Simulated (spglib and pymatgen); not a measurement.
**NdScSi: one structure**

A powder of NdScSi is tetragonal.

Simulated powder pattern, Mo Kα, λ = 0.71073 Å (kinematic, ideal powder, no thermal factors, no anomalous dispersion; the 18 strongest lines at most, above 1 %, up to 2θ = 45°):

| 2θ (°) | I/Imax (%) |
|---|---|
| 5.13 | 16 |
| 9.85 | 19 |
| 12.25 | 100 |
| 13.46 | 44 |
| 14.41 | 78 |
| 15.44 | 29 |
| 16.01 | 59 |
| 16.96 | 37 |
| 19.08 | 51 |
| 22.73 | 40 |
| 24.63 | 31 |
| 24.71 | 20 |
| 25.00 | 34 |
| 25.16 | 21 |
| 27.11 | 18 |
| 30.83 | 17 |
| 31.77 | 20 |
| 35.89 | 15 |

Assign Miller indices and find the cell.

Centring I, a = b = 4.288 Å, c = 15.877 Å, α = β = γ = 90.00°. Lines: 5.13° (002), 9.85° (101), 12.25° (103), 13.46° (110), 14.41° (112), 15.44° (006), 16.01° (105), 16.96° (114), 19.08° (200), 22.73° (213), 24.63° (206), 24.71° (118), 25.00° (215), 25.16° (109), 27.11° (220), 30.83° (312), 31.77° (219), 35.89° (2 1 11). The structure behind the pattern has space group I4/mmm (No. 139); the lines alone need not fix it.

Coordinates from mp-1077558 of the Materials Project (computed, not measured). (spglib and pymatgen; tolerance 0.01 Å.)
